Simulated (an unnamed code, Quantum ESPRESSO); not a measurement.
## Mode couplings of AlAg in the L11 ordering in a second program

Aim: mode couplings and λ of AlAg in the L11 ordering by double-delta sums in Quantum ESPRESSO. The first relaxation steps of the session are not shown, so no cell shown is the starting entry, unless a step says so.

Program: the unnamed code and Quantum ESPRESSO 7.5. Level of theory: DFT PBEsol, scalar-relativistic, plane waves, PAW, in the first sound run; inputs show where later runs differ. Results are calculated unless marked as measured.

The structure was built from a prototype and need not be the compound's stable phase.

## (1) The cell after earlier relaxation steps

The structure is trigonal, space group R-3m (No. 166). The conventional cell has a = 2.919 Å, b = 2.919 Å, c = 13.185 Å, α = 90.00°, β = 90.00°, γ = 120.00°. Ag has 6 Al at 2.77 Å and 6 Ag at 2.92 Å nearest. Nearest to Al lie 6 Ag at 2.77 Å and 6 Al at 2.92 Å. Farther neighbours are not listed.

Structure file:

```cif
data_structure
_symmetry_space_group_name_H-M 'P 1'
_symmetry_Int_Tables_number 1
_cell_length_a 4.7069
_cell_length_b 4.7069
_cell_length_c 4.7069
_cell_angle_alpha 36.125
_cell_angle_beta 36.125
_cell_angle_gamma 36.125
_cell_volume 32.43
loop_
_atom_site_label
_atom_site_type_symbol
_atom_site_fract_x
_atom_site_fract_y
_atom_site_fract_z
_atom_site_occupancy
Ag1 Ag 0.00000 0.00000 0.00000 1
Al2 Al 0.50000 0.50000 0.50000 1
```

## (2) Relaxing tightly for phonons

Residual forces and stress shift phonon frequencies, so the cell is relaxed again, with tight thresholds and the mesh and smearing of this input. Earlier relaxation steps are not shown.

Contents of input.yaml:

```yaml
crystal:
  lattice:
    - [3.9133605216, 1.8494323889, 1.8494323889]
    - [1.8494323889, 3.9133605216, 1.8494323889]
    - [1.8494323889, 1.8494323889, 3.9133605216]
  atoms:
    - { symbol: Ag, position: [0.0, 0.0, 0.0] }
    - { symbol: Al, position: [0.5, 0.5, 0.5] }
kpoints:
  mp_grid: { grid: [12, 12, 12] }
hamiltonian:
  xc: pbesol
scf:
  occupations: { method: methfessel_paxton, width: 0.2 }
output:
  forces: true
  stress: true
  eigenvalues: true
relax:
  adjacent_minimum: "off"
  f_tol: 0.001
  max_steps: 60
  cell: { stress_tol: 0.01 }
```

Command:

```
$ dft run input.yaml --threads 4 --pin off --max-ram 8192MiB --backend cpu --events-out ev --progress --plain --runs-dir out
```

Numbers of over 12 decimals in the logs are rounded to 6 here.

Output:

```text
[the first part of the log is left out]
  E_xc         = -223.847763
  E_vxc        = -264.583808  (∫ρ·V_xc dr)
  E_paw        = -4287.862601  (= ΣΔE_a)
  E_vpaw       = -412.562343  (= ΣTr[D̂ρ^β])
  E_aug_tail   = 0.000297  (compensation charges beyond the density's cutoff)
  E_ewald      = -2447.014546
  E_core_change = 0.341878  (= ΣΔE_core)
  E_smearing   = 0.000429  (= −TS)
  E_closure    = 0.000000  (closes the sum)
  Σ components = -8046.944659   (vs F -8046.944659, Δ=0.00e0)
--- Forces (eV/Å), atoms counted from 1 ---
  atom   1  Ag     0.00000000    -0.00000000    -0.00000000
  atom   2  Al     0.00000000     0.00000000     0.00000000
  max |Σ_I F_I| component: 1.47e-29 eV/Å
--- Stress (GPa, compression-positive) ---
        0.005518      -0.000431      -0.000431
       -0.000431       0.005518      -0.000431
       -0.000431      -0.000431       0.005518
  P = ⅓ Tr σ = 0.0055 GPa (0.055 kbar)
--- Band table (eV; the first three rows and the last of 189) ---
  k-point 0: bands = ["-79.3127", "-42.8679", "-42.7108", "-42.7108", "3.2530", "6.7847", "8.0690", "8.0690", "8.8513", "8.8513", "10.9621", "14.1072", "24.8744", "24.8744", "26.1201"]
  k-point 1: bands = ["-79.3120", "-42.8670", "-42.7182", "-42.7127", "3.4247", "6.8903", "8.0066", "8.1631", "8.5975", "8.8272", "11.2944", "14.2611", "22.9724", "24.0401", "25.4429"]
  k-point 2: bands = ["-79.3102", "-42.8646", "-42.7385", "-42.7178", "3.9282", "7.1359", "7.8836", "8.1398", "8.4269", "8.7638", "11.9699", "14.7591", "20.2119", "23.0580", "24.3098"]
  k-point 188: bands = ["-79.3126", "-42.8682", "-42.7108", "-42.7108", "4.7657", "5.8618", "7.6951", "8.0667", "8.0667", "8.8777", "8.8777", "20.3493", "23.5041", "25.0060", "25.0060"]
--- Relaxed structure (2 steps of the walk, 2 accepted, 1 SCFs on fresh bases) ---
  F+E_penalty+E_count = -8046.94465938 eV   max|allowed force component| = 6.311e-30 eV/Å   (the final SCF, on the basis selected at the relaxed cell)
  cell:  # Å, volume = 32.4208 Å³
    - [3.913147, 1.849352, 1.849352]
    - [1.849352, 3.913147, 1.849352]
    - [1.849352, 1.849352, 3.913147]
  atoms:
    - { symbol: Ag, position: [0, 0, 0] }
    - { symbol: Al, position: [0.5, 0.5, 0.5] }
```

It took 4.3 s on 4 threads of Arm Neoverse V1, shared host; peak memory 0.39 GiB.

Little changed from the start: no atom moved by 0.005 Å and no cell edge by 0.1 %.

This step gave:

```
pressure          : 0.005518 GPa
volume per atom   : 16.21 Å³
metallic on mesh  : yes
gap on the k-mesh : 0 eV
```

The largest force is now zero by symmetry and the largest stress component 0.0055 GPa.

## (3) Second program, ground state

ph.x needs a tightly converged ground state on the same k mesh; the cell is that of the step before.

This step: DFT PBEsol, scalar-relativistic, plane waves, GBRV ultrasoft pseudopotentials (Quantum ESPRESSO 7.5).

Contents of pw.in:

```
&CONTROL
  calculation = 'scf'
  prefix      = 'x'
  outdir      = './tmp'
  pseudo_dir  = './pseudo'
  tprnfor     = .true.
  tstress     = .true.
/
&SYSTEM
  ibrav       = 0
  nat         = 2
  ntyp        = 2
  ecutwfc     = 45.0
  ecutrho     = 360.0
  occupations = 'smearing'
  smearing    = 'gaussian'
  degauss     = 0.01469973
  nbnd        = 21
/
&ELECTRONS
  conv_thr    = 1.0d-11
  mixing_beta = 0.5
/
ATOMIC_SPECIES
 Ag    107.8682  Ag.upf
 Al     26.9815  Al.upf
CELL_PARAMETERS angstrom
     3.913147479    1.849352079    1.849352079
     1.849352079    3.913147479    1.849352079
     1.849352079    1.849352079    3.913147479
ATOMIC_POSITIONS crystal
 Ag     0.000000000   0.000000000   0.000000000
 Al     0.500000000   0.500000000   0.500000000
K_POINTS automatic
 8 8 8 0 0 0
```

Command:

```
$ OMP_NUM_THREADS=1 mpirun -n 4 pw.x -nk 4 -in pw.in > pw.x.log
```

Output:

```text
Program PWSCF v.7.5

     This program is part of the open-source Quantum ESPRESSO suite
     for quantum simulation of materials; please cite
         "P. Giannozzi et al., J. Phys.:Condens. Matter 21 395502 (2009);
         "P. Giannozzi et al., J. Phys.:Condens. Matter 29 465901 (2017);
         "P. Giannozzi et al., J. Chem. Phys. 152 154105 (2020);
     in publications or presentations arising from this work. More details at

     Message from routine setup:
     using ibrav=0 with symmetry is DISCOURAGED, use correct ibrav instead

     G-vector sticks info
     --------------------
     sticks:   dense  smooth     PW     G-vecs:    dense   smooth      PW
     Sum        1327     663    223                25197     8915    1761

     Using Slab Decomposition

     bravais-lattice index     =            0
     lattice parameter (alat)  =       8.8944  a.u.
     unit-cell volume          =     218.7863 (a.u.)^3
     number of atoms/cell      =            2
     number of atomic types    =            2
     number of electrons       =        22.00
     number of Kohn-Sham states=           21
     kinetic-energy cutoff     =      45.0000  Ry
     charge density cutoff     =     360.0000  Ry
     scf convergence threshold =      1.0E-11
     mixing beta               =       0.5000
     number of iterations used =            8  plain     mixing
     Exchange-correlation= SLA  PW   PSX  PSC
                           (   1   4  10   8   0   0   0)

     celldm(1)=   8.894355  celldm(2)=   0.000000  celldm(3)=   0.000000
     celldm(4)=   0.000000  celldm(5)=   0.000000  celldm(6)=   0.000000

     crystal axes: (cart. coord. in units of alat)
               a(1) = (   0.831401   0.392920   0.392920 )
               a(2) = (   0.392920   0.831401   0.392920 )
               a(3) = (   0.392920   0.392920   0.831401 )

     reciprocal axes: (cart. coord. in units 2 pi/alat)
               b(1) = (  1.726512 -0.554087 -0.554087 )
               b(2) = ( -0.554087  1.726512 -0.554087 )
               b(3) = ( -0.554087 -0.554087  1.726512 )

     PseudoPot. # 1 for Ag read from file:
     ./pseudo/Ag.upf
     Pseudo is Ultrasoft + core correction, Zval = 19.0
     Using radial grid of  887 points,  6 beta functions with:
                l(1) =   0
                l(2) =   0
                l(3) =   1
                l(4) =   1
                l(5) =   2
                l(6) =   2
     Q(r) pseudized with  6 coefficients,  rinner =    1.300   1.300   1.300
                                                       1.300   1.300

     PseudoPot. # 2 for Al read from file:
     ./pseudo/Al.upf
     Pseudo is Ultrasoft + core correction, Zval =  3.0
     Using radial grid of  893 points,  3 beta functions with:
                l(1) =   0
                l(2) =   1
                l(3) =   2
     Q(r) pseudized with  8 coefficients,  rinner =    0.900   0.900   0.900
                                                       0.900   0.900

     atomic species   valence    mass     pseudopotential
     Ag               19.00   107.86820     Ag( 1.00)
     Al                3.00    26.98150     Al( 1.00)

     12 Sym. Ops., with inversion, found

   Cartesian axes

     site n.     atom                  positions (alat units)
         1        Ag     tau(   1) = (   0.0000000   0.0000000   0.0000000  )
         2        Al     tau(   2) = (   0.8086205   0.8086205   0.8086205  )

     number of k points=    65  Gaussian smearing, width (Ry)=  0.0147
                       cart. coord. in units 2pi/alat
        k(    1) = (   0.0000000   0.0000000   0.0000000), wk =   0.0039062
        k(    2) = (  -0.0692609  -0.0692609   0.2158140), wk =   0.0234375
        k(    3) = (  -0.1385218  -0.1385218   0.4316279), wk =   0.0234375
        k(    4) = (  -0.2077828  -0.2077828   0.6474419), wk =   0.0234375
        k(    5) = (   0.2770437   0.2770437  -0.8632559), wk =   0.0117188
        k(    6) = (  -0.1385218   0.1465530   0.1465530), wk =   0.0234375
        k(    7) = (  -0.2077828   0.0772921   0.3623670), wk =   0.0468750
        k(    8) = (  -0.2770437   0.0080312   0.5781810), wk =   0.0468750
        k(    9) = (   0.2077828   0.4928576  -0.9325168), wk =   0.0468750
        k(   10) = (   0.1385218   0.4235967  -0.7167028), wk =   0.0468750
        k(   11) = (   0.0692609   0.3543358  -0.5008888), wk =   0.0468750
        k(   12) = (   0.0000000   0.2850749  -0.2850749), wk =   0.0234375
        k(   13) = (  -0.2770437   0.2931061   0.2931061), wk =   0.0234375
        k(   14) = (  -0.3463046   0.2238452   0.5089201), wk =   0.0468750
        k(   15) = (   0.1385218   0.7086716  -1.0017777), wk =   0.0468750
        k(   16) = (   0.0692609   0.6394107  -0.7859637), wk =   0.0468750
[...]
k(   58) = (   0.8471934  -0.8632559  -0.2931061), wk =   0.0234375
        k(   59) = (   0.8471934  -0.5781810  -0.5781810), wk =   0.0234375
        k(   60) = (   0.2318764   0.2318764   0.2318764), wk =   0.0078125
        k(   61) = (   0.7167028   0.7167028  -1.2788214), wk =   0.0234375
        k(   62) = (   0.6474419   0.6474419  -1.0630074), wk =   0.0234375
        k(   63) = (   1.2015292  -0.7939949  -0.7939949), wk =   0.0234375
        k(   64) = (   1.1322683  -0.8632559  -0.5781810), wk =   0.0234375
        k(   65) = (  -0.3091685  -0.3091685  -0.3091685), wk =   0.0039062

     Dense  grid:    25197 G-vectors     FFT dimensions: (  54,  54,  54)

     Smooth grid:     8915 G-vectors     FFT dimensions: (  40,  40,  40)

     Initial potential from superposition of free atoms

     starting charge      21.4976, renormalised to      22.0000
     Starting wfcs are   17 randomized atomic wfcs +    4 random wfcs

     Self-consistent Calculation

     iteration #  1     ecut=    45.00 Ry     beta= 0.50
     Davidson diagonalization with overlap
     ethr =  1.00E-02,  avg # of iterations =  5.5

     total energy              =    -300.46263810 Ry
     estimated scf accuracy    <       3.43193167 Ry

     iteration #  2     ecut=    45.00 Ry     beta= 0.50
     Davidson diagonalization with overlap
     ethr =  1.00E-02,  avg # of iterations =  2.1

     total energy              =    -301.94376327 Ry
     estimated scf accuracy    <       2.76275378 Ry

     iteration #  3     ecut=    45.00 Ry     beta= 0.50
     Davidson diagonalization with overlap
     ethr =  1.00E-02,  avg # of iterations =  1.1

     total energy              =    -302.20465743 Ry
     estimated scf accuracy    <       0.14903312 Ry

[...]
22.7359  23.4474  28.8520  33.4649  34.9146

          k =-0.1385 0.1466 0.1466 (  1102 PWs)   bands (ev):

   -79.3128 -42.8726 -42.7267 -42.7144   3.6277   7.0157   7.9638   8.2971
     8.3640   8.8216  11.2408  14.8811  21.7973  23.1471  24.7993  25.8994
    28.1523  29.4034  29.7723  29.8476  31.7552

          k =-0.2078 0.0773 0.3624 (  1115 PWs)   bands (ev):

   -79.3103 -42.8693 -42.7527 -42.7233   4.3976   7.3646   7.7001   7.9343
     8.6697   8.7750  11.7514  16.0296  19.5535  20.1241  23.8014  25.6236
    26.7820  27.4713  31.2493  31.7420  32.0849

          k =-0.2770 0.0080 0.5782 (  1119 PWs)   bands (ev):

   -79.3068 -42.8646 -42.7878 -42.7372   5.7122   7.1925   7.6462   8.0807
     8.4765   9.4727  12.7543  15.5364  18.1132  19.0380  21.6542  22.4857
    25.8158  27.2436  30.3251  31.7074  32.8173

          k = 0.2078 0.4929-0.9325 (  1114 PWs)   bands (ev):

[...]
23.3987  25.5878  31.3494  32.3187  33.7734

          k = 0.1385 0.4236-0.7167 (  1119 PWs)   bands (ev):

[...]
24.6100  25.8262  31.2639  32.6934  33.3291

          k = 0.0693 0.3543-0.5009 (  1117 PWs)   bands (ev):

[...]
25.9583  28.8701  30.5784  31.8321  32.8993

          k = 0.0000 0.2851-0.2851 (  1118 PWs)   bands (ev):

[...]
26.7121  27.6785  31.5305  32.9987  33.1273

          k =-0.2770 0.2931 0.2931 (  1109 PWs)   bands (ev):

[...]
28.2438  29.3395  30.4690  31.3493  32.4851

          k =-0.3463 0.2238 0.5089 (  1117 PWs)   bands (ev):

[...]
26.0998  28.6498  29.9245  31.6338  32.3534

          k = 0.1385 0.7087-1.0018 (  1119 PWs)   bands (ev):

[...]
24.6692  28.7816  29.5733  31.4553  32.5133

          k = 0.0693 0.6394-0.7860 (  1116 PWs)   bands (ev):

[...]
24.6286  28.4055  30.0498  32.7832  33.7233

          k = 0.0000 0.5701-0.5701 (  1126 PWs)   bands (ev):

[...]
k =-0.4156 0.4397 0.4397 (  1118 PWs)   bands (ev):

[...]
k = 0.0693 0.9245-1.0710 (  1109 PWs)   bands (ev):

[...]
k = 0.0000 0.8552-0.8552 (  1120 PWs)   bands (ev):

[...]
k = 0.5541-0.5862-0.5862 (  1112 PWs)   bands (ev):

[...]
k = 0.0773 0.0773 0.0773 (  1121 PWs)   bands (ev):

[...]
k = 0.0080 0.0080 0.2931 (  1111 PWs)   bands (ev):

[...]
k =-0.0612-0.0612 0.5089 (  1118 PWs)   bands (ev):

[...]
k = 0.4236 0.4236-1.0018 (  1123 PWs)   bands (ev):

[...]
k = 0.3543 0.3543-0.7860 (  1128 PWs)   bands (ev):

[...]
k = 0.2851 0.2851-0.5701 (  1118 PWs)   bands (ev):

[...]
k = 0.2158 0.2158-0.3543 (  1109 PWs)   bands (ev):

[...]
k =-0.0612 0.2238 0.2238 (  1107 PWs)   bands (ev):

[...]
k =-0.1305 0.1546 0.4397 (  1111 PWs)   bands (ev):

[...]
k = 0.3543 0.6394-1.0710 (  1119 PWs)   bands (ev):

[...]
k = 0.2851 0.5701-0.8552 (  1122 PWs)   bands (ev):

[...]
k =-0.1998 0.3704 0.3704 (  1107 PWs)   bands (ev):

[...]
k = 0.7699-0.6555-0.6555 (  1111 PWs)   bands (ev):

[...]
k = 0.7006-0.7247-0.4397 (  1117 PWs)   bands (ev):

[...]
k = 0.6314-0.7940-0.2238 (  1119 PWs)   bands (ev):

[...]
k = 0.5621-0.8633-0.0080 (  1116 PWs)   bands (ev):

[...]
k = 0.6314-0.5089-0.5089 (  1116 PWs)   bands (ev):

[...]
k = 0.5621-0.5782-0.2931 (  1110 PWs)   bands (ev):

[...]
k = 0.4929-0.3624-0.3624 (  1121 PWs)   bands (ev):

[...]
k = 0.1546 0.1546 0.1546 (  1113 PWs)   bands (ev):

[...]
k = 0.0853 0.0853 0.3704 (  1111 PWs)   bands (ev):

[...]
k = 0.5701 0.5701-1.1403 (  1103 PWs)   bands (ev):

[...]
k = 0.5009 0.5009-0.9245 (  1115 PWs)   bands (ev):

[...]
k = 0.4316 0.4316-0.7087 (  1118 PWs)   bands (ev):

[...]
k = 0.0161 0.3011 0.3011 (  1106 PWs)   bands (ev):

[...]
k = 0.5009 0.7860-1.2096 (  1107 PWs)   bands (ev):

[...]
k = 0.4316 0.7167-0.9937 (  1117 PWs)   bands (ev):

[...]
k = 0.3624 0.6474-0.7779 (  1120 PWs)   bands (ev):

[...]
k = 0.9857-0.7247-0.7247 (  1105 PWs)   bands (ev):

[...]
k = 0.9165-0.7940-0.5089 (  1113 PWs)   bands (ev):

[...]
k = 0.8472-0.8633-0.2931 (  1122 PWs)   bands (ev):

[...]
25.6124  26.4177  27.7246  29.7727  31.6091

          k = 0.8472-0.5782-0.5782 (  1122 PWs)   bands (ev):

[...]
25.9764  26.9316  26.9809  29.1883  31.7686

          k = 0.2319 0.2319 0.2319 (  1098 PWs)   bands (ev):

[...]
25.4851  27.7439  29.6496  29.6496  29.7083

          k = 0.7167 0.7167-1.2788 (  1096 PWs)   bands (ev):

[...]
27.4500  27.7712  28.6825  28.6973  32.5658

          k = 0.6474 0.6474-1.0630 (  1105 PWs)   bands (ev):

   -79.3093 -42.8679 -42.7659 -42.7244   5.5736   6.9753   7.9531   8.2567
     8.6888   8.8641   8.9977  17.2396  21.5675  21.5924  23.3810  24.4656
    24.8675  27.4659  28.0264  30.4919  31.3083

          k = 1.2015-0.7940-0.7940 (  1100 PWs)   bands (ev):

   -79.3128 -42.8726 -42.7266 -42.7146   4.8954   6.3300   7.8026   7.9700
     8.2933   8.8444   8.8489  20.4257  21.8370  22.9994  23.5839  25.5406
    26.8089  28.0611  29.0071  29.2335  32.3168

          k = 1.1323-0.8633-0.5782 (  1106 PWs)   bands (ev):

   -79.3103 -42.8693 -42.7526 -42.7234   5.3979   6.9931   7.7565   7.9527
     8.6965   8.8284   8.8753  19.2828  19.5284  22.4560  23.6503  24.9387
    26.5666  27.4148  27.5759  30.4624  31.1195

          k =-0.3092-0.3092-0.3092 (  1104 PWs)   bands (ev):

   -79.3142 -42.8747 -42.7105 -42.7105   4.7015   5.8600   7.6907   8.0865
     8.0865   8.8909   8.8909  20.4082  23.4474  25.0685  25.0685  25.4846
    25.4846  27.5909  29.4704  29.4704  29.8345

     the Fermi energy is    13.5680 ev

!    total energy              =    -302.22973796 Ry
     estimated scf accuracy    <          3.1E-13 Ry
     smearing contrib. (-TS)   =      -0.00085680 Ry
     internal energy E=F+TS    =    -302.22888115 Ry

     The total energy is F=E-TS. E is the sum of the following terms:
     one-electron contribution =    -195.77142958 Ry
     hartree contribution      =     106.35235230 Ry
     xc contribution           =     -32.95755207 Ry
     ewald contribution        =    -179.85225180 Ry

     convergence has been achieved in  12 iterations

     Forces acting on atoms (cartesian axes, Ry/au):

     atom    1 type  1   force =     0.00000000   -0.00000000    0.00000000
     atom    2 type  2   force =    -0.00000000    0.00000000   -0.00000000

     Total force =     0.000000     Total SCF correction =     0.000000

     Computing stress (Cartesian axis) and pressure

          total   stress  (Ry/bohr**3)                   (kbar)     P=       -5.30
  -0.00003600   0.00000698   0.00000698           -5.30        1.03        1.03
   0.00000698  -0.00003600   0.00000698            1.03       -5.30        1.03
   0.00000698   0.00000698  -0.00003600            1.03        1.03       -5.30

     Writing all to output data dir ./tmp/x.save/ :
     XML data file, charge density, pseudopotentials, collected wavefunctions

   JOB DONE.
```

Numbers from this step:

* pressure: -0.53 GPa

With these potentials, mesh and smearing the cell is at -0.53 GPa.

(Continued in part 2 of 5.)

[Logs are printed without paths, hosts, clocks, repeated set-up lines and the standing remarks that a program may print on its own settings, such as how far it seeks lower states.]

[Hosts, paths, dates, database ids (printed as entryN), source tags and the programs' standing remarks are cut or masked in the printed files.]
